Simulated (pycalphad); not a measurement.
Source of the numbers: pycalphad with the COST 507 light-alloy database (1999); pressure 1 atm. These are 1990s assessments: newer ones move some temperatures and phases. Diffusion is slow at the low end, where real alloys seldom reach equilibrium.

**Ti-80.3Fe (at.%): equilibrium cooling sequence**

```csv
T (K),phases above,phases below
1629.7,LIQUID,LAVES_C14 + LIQUID
1564.4,LAVES_C14 + LIQUID,BCC_A2 + LAVES_C14
```

Changes were sought between steps of 75 K, so a narrower field can be missed.

Database names, with the compositions (at.%) that they take in these runs: LAVES_C14: Fe 67-73 Ti 27-33. BCC_A2 is bcc.
